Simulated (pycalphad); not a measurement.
**Phase fractions of Zr-29.95Al (at.%)**

Computed with pycalphad from the COST 507 light-alloy database (1999), at 1 atm. The data set is of 1999 and partly superseded. Phase fractions are per mole of atoms. Kinetics are ignored, which matters at the lower temperatures.

```tsv
T (K)	LIQUID	BCC_A2	AL3ZR5	ALZR2	ALZR3
1670	1.000	-	-	-	-
1590	-	0.473	0.527	-	-
1510	-	0.243	-	0.757	-
1430	-	0.208	-	0.792	-
1350	-	0.183	-	0.817	-
1270	-	0.164	-	0.836	-
1190	-	-	-	0.594	0.406
1110	-	-	-	0.594	0.406
1030	-	-	-	0.594	0.406
950	-	-	-	0.594	0.406
870	-	-	-	0.594	0.406
790	-	-	-	0.594	0.406
710	-	-	-	0.594	0.406
630	-	-	-	0.594	0.406
550	-	-	-	0.594	0.406
```

Database names, with the compositions (at.%) that they take in these runs: AL3ZR5: Zr 62 Al 38; ALZR2: Zr 67 Al 33; ALZR3: Zr 75 Al 25. BCC_A2 is bcc.
